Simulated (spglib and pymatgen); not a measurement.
An unreduced description of a crystal follows.

```xyz
14
Lattice="-0.1259 -8.3544 -2.7429 6.3038 1.7175 -3.0772 2.6366 -7.7277 3.2661" Properties=species:S:1:pos:R:3 pbc="T T T"
Ir     2.6391    -6.0727     2.2293
Ir     8.5306    -9.1206    -0.6830
Ir     4.2135    -5.5719    -2.7407
Ir     4.1937   -10.2482    -1.7221
Sm     4.2972    -5.2879     0.1353
Sm     3.1526    -8.7671     0.6661
Sm     5.2546    -7.0530    -5.1289
Sm     6.8118    -4.5737    -2.7895
Sm     5.9367    -7.9917    -1.6724
Sm     1.5954   -11.2464    -1.6733
Sm     6.9126   -11.3865    -1.7706
Sm     4.1312   -12.1612     0.5739
Sm     4.2359    -2.1778    -1.8552
Sm     2.4704    -7.8283    -2.7904
```

**Question.** Find the space group, the conventional cell and the occupied Wyckoff positions.

**Answer.** Monoclinic, point group 2/m, Pearson symbol mS28; the primitive cell holds 14 atoms. Sites, in one of the equivalent choices of origin:

Space group C2/c (No. 15); a = 16.285 Å, b = 6.643 Å, c = 7.222 Å, α = 90.00°, β = 96.54°, γ = 90.00°

```
atom  site  symmetry       x       y       z
----  ----  --------  ------  ------  ------
Sm      8f         1  0.4076  0.3847  0.0825
Sm      8f         1  0.2183  0.4334  0.3181
Sm      4e         2  0.0000  0.4329  0.2500
Ir      8f         1  0.1110  0.7145  0.0725
```

Structure: Materials Project mp-1104500, relaxed with DFT. (spglib and pymatgen; tolerance 0.01 Å.)
